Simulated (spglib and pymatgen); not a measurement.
## Ba3InIr2O9: a form to analyse

Given:

```
Ba3InIr2O9
1.0
    5.90308     0.00000     0.00000
   -2.95154     5.11222     0.00000
    0.00000     0.00000    14.79761
Ba In Ir O
6 2 4 18
Direct
  0.66667   0.33333   0.58755
  0.33333   0.66667   0.41245
  0.33333   0.66667   0.08755
  0.66667   0.33333   0.91245
  0.00000   0.00000   0.75000
  0.00000   0.00000   0.25000
  0.00000   0.00000   0.50000
  0.00000   0.00000   0.00000
  0.66667   0.33333   0.15950
  0.33333   0.66667   0.84050
  0.33333   0.66667   0.65950
  0.66667   0.33333   0.34050
  0.03249   0.51625   0.75000
  0.96751   0.48375   0.25000
  0.51624   0.03249   0.25000
  0.48376   0.96751   0.75000
  0.48375   0.51624   0.75000
  0.51625   0.48376   0.25000
  0.34259   0.17129   0.08402
  0.65741   0.82871   0.91598
  0.17129   0.34259   0.58402
  0.82871   0.65741   0.41598
  0.82871   0.17129   0.08402
  0.17129   0.82871   0.91598
  0.65741   0.82871   0.58402
  0.34259   0.17129   0.41598
  0.82871   0.65741   0.08402
  0.17129   0.34259   0.91598
  0.17129   0.82871   0.58402
  0.82871   0.17129   0.41598
```

What is the symmetry of this crystal? Give space group, standard cell and sites.

Hexagonal, point group 6/mmm, Pearson symbol hP30; the primitive cell holds 30 atoms. Sites, in one of the equivalent choices of origin:

Space group P6₃/mmc (No. 194); a = b = 5.9031 Å, c = 14.7976 Å, α = β = 90.00°, γ = 120.00°

```csv
atom,site,symmetry,x,y,z
Ba,4f,3m.,0.3333,0.6667,0.0876
Ba,2b,-6m2,0.0000,0.0000,0.2500
In,2a,-3m.,0.0000,0.0000,0.0000
Ir,4f,3m.,0.6667,0.3333,0.1595
O,6h,mm2,0.5162,0.0325,0.2500
O,12k,.m.,0.3426,0.1713,0.0840
```

Structure: Materials Project mp-1214916, relaxed with DFT. (spglib and pymatgen; tolerance 0.01 Å.)
